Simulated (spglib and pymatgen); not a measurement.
```
CELL_PARAMETERS angstrom
      4.92129     0.00000     0.00000
      0.00000     4.36038     0.00000
     -1.95235     0.00000     9.12315
ATOMIC_POSITIONS crystal
  Sr 0.58758 0.25000 0.71419
  Sr 0.41242 0.75000 0.28581
  Sb 0.18462 0.25000 0.98040
  Sb 0.81538 0.75000 0.01960
  Sb 0.95442 0.25000 0.39194
  Sb 0.04558 0.75000 0.60806
```

**Question.** Compute the reciprocal basis b1, b2, b3 (a_i·b_j = 2π δ_ij).

**Answer.** rows in 1/Å:
```
1.2767  0.0000  0.2732
0.0000  1.4410  0.0000
0.0000  0.0000  0.6887
```

Zone volume 1.267 Å⁻³.

**Question.** Reduce the Γ-centred 9×10×5 Monkhorst–Pack mesh by symmetry and time reversal: how many points are left?

**Answer.** 138 of 450.

Structure: Materials Project mp-10636, relaxed with DFT. By spglib and pymatgen, symprec 0.01 Å.
